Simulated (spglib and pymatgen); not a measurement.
Simulated powder pattern, Co Kα, λ = 1.79026 Å (kinematic, ideal powder, no thermal factors, no anomalous dispersion; the 14 strongest lines at most, above 1 %, up to 2θ = 90°):

```csv
2θ (°),I/Imax (%)
28.80,36
41.19,100
51.04,11
59.66,17
67.58,14
75.07,35
89.42,12
```

Problem. To which candidate does the pattern belong?
A) Y3Ge5, Fdd2 (No. 43), a = 5.7688 Å, b = 17.3692 Å, c = 13.7398 Å, α = β = γ = 90.00°
B) YAl, Pm-3m (No. 221), a = b = c = 3.5989 Å, α = β = γ = 90.00°
C) Y2Al, Pnma (No. 62), a = 6.6092 Å, b = 5.1128 Å, c = 9.4903 Å, α = β = γ = 90.00°
D) Y3Ge4, Cmcm (No. 63), a = 4.0723 Å, b = 10.6667 Å, c = 14.2658 Å, α = β = γ = 90.00°

Solution. B, YAl, Pm-3m (No. 221), a = b = c = 3.5989 Å, α = β = γ = 90.00°

Other candidates: Y2Al, DFT-relaxed, Materials Project mp-11230; Y3Ge4, DFT-relaxed, Materials Project mp-17381; Y3Ge5, DFT-relaxed, Materials Project mp-17118.

Coordinates from mp-11229 of the Materials Project (computed, not measured). Worked out with spglib and pymatgen to 0.01 Å.
